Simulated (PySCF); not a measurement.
Gas-phase reaction: 3 SbCl5 + Sb2 = 5 SbCl3

Method: PySCF energies plus ideal-gas RRHO corrections (1 bar). † marks an energy on the PBE0/def2-TZVP geometry and frequencies. MP2 freezes the core. All species are closed-shell singlets. Sb: scalar-relativistic def2 core potential, no spin-orbit coupling. MP2 isn't extrapolated to the basis-set limit; its ΔH°(298 K) is -504.9 kJ in def2-SVP and -598.7 kJ in def2-TZVPP. The harmonic model lacks anharmonicity and excited electronic states, which grow with temperature; levels with a mode under 35 cm⁻¹ are left out. Soft modes under 120 cm⁻¹ make the harmonic entropy rough for SbCl5, SbCl3.

ΔH° and ΔS° at 298 K: HF/def2-TZVP† -782 kJ, 225 J/K; MP2/def2-TZVPP† -599 kJ, 225 J/K; PBE0/def2-QZVP† -696 kJ, 225 J/K; PBE0/def2-SVP† -664 kJ, 225 J/K.

Q: With the heat capacities included, give log10 K (1 bar) at 500, 800, 1000, 1400, 2500 K from HF/def2-TZVP†, MP2/def2-TZVPP†, PBE0/def2-QZVP†, PBE0/def2-SVP†.

A: 
| T (K) | HF/def2-TZVP† | MP2/def2-TZVPP† | PBE0/def2-QZVP† | PBE0/def2-SVP† |
|---|---|---|---|---|
| 500 | 93.4 | 74.2 | 84.4 | 81.1 |
| 800 | 62.5 | 50.5 | 56.9 | 54.8 |
| 1000 | 52.1 | 42.6 | 47.7 | 46.0 |
| 1400 | 40.2 | 33.4 | 37.0 | 35.8 |
| 2500 | 26.9 | 23.0 | 25.1 | 24.4 |
